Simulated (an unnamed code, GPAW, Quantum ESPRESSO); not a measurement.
## One structure in several programs: LaAlCu4 (P1, 6 atoms in the cell)

Self-consistent single point.

```yaml
crystal:
  lattice:
    - [2.63145, -4.42999, 0.00000]
    - [2.63145, 4.42999, 0.00000]
    - [0.00000, 0.00000, 4.16141]
  atoms:
    - { symbol: La, position: [0.50978, 0.51103, 0.99956] }
    - { symbol: Al, position: [0.00338, 0.00566, 0.53261] }
    - { symbol: Cu, position: [0.14114, 0.81669, 0.01201] }
    - { symbol: Cu, position: [0.82591, 0.18054, 0.97769] }
    - { symbol: Cu, position: [0.02474, 0.50006, 0.46620] }
    - { symbol: Cu, position: [0.49506, 0.98601, 0.51193] }
```

All programs got the same cell, k-point mesh and kind of occupations (in the unnamed code's words: kpoints.mp_grid.grid = 4 4 5; scf.occupations.method = gaussian; scf.occupations.width = 0.05 eV); potentials, basis and cutoffs are each program's usual ones.

| code | model | pressure (GPa) | largest force (eV/Å) | cutoff |
|---|---|---|---|---|
| Quantum ESPRESSO | LDA (PZ), GBRV 1.5 ultrasoft (LDA) pseudopotentials | -5.22 | 0.990 | 50 Ry |
| unnamed code | LDA (PW92), PAW files made with PBE | -4.78 | 0.981 | default |
| GPAW | LDA (Perdew-Wang 92), GPAW PAW datasets LDA (gpaw-data 1.0.1) | -4.55 | 0.994 | 800 eV |

Size of the force on each atom (eV/Å): Sizes of forces hide their directions.

| code | La1 | Al2 | Cu3 | Cu4 | Cu5 | Cu6 |
|---|---|---|---|---|---|---|
| Quantum ESPRESSO | 0.609 | 0.990 | 0.649 | 0.663 | 0.775 | 0.339 |
| unnamed code | 0.601 | 0.981 | 0.638 | 0.652 | 0.763 | 0.332 |
| GPAW | 0.611 | 0.994 | 0.650 | 0.668 | 0.777 | 0.342 |

The spread over the programs that give each value: pressure within 0.67 GPa; largest force within 0.013 eV/Å.

The starting cell comes from a database of computed structures (which also holds hypothetical and non-ambient phases and stackings), without a prior relaxation at this level. Its atoms were displaced at random from the sites of space group no. 65. On the unnamed code's run: Spin polarisation is off. In the base run, with a pressure of about -5 GPa the cell is away from its equilibrium volume at this level.

Question: Why do the programs differ, and what cannot be compared?

Answer: Differences of this kind can come from the potentials, where these differ, and from what each basis and cutoff leave unconverged. The valence holds different numbers of electrons (Quantum ESPRESSO 90, the unnamed code 90, GPAW 58). The zero of total energies and Fermi levels follows the potentials and each program's conventions, so they are not compared here. The unnamed code's pressure is given at a fixed set of plane waves, as the other plane-wave codes print theirs; with its correction for the finite basis it is -4.72 GPa. The same LDA comes in different parametrisations, which differ slightly.

Left out of this page: ABINIT and FLEUR (stopped by limits of time or memory).

Keys are those of the unnamed code.
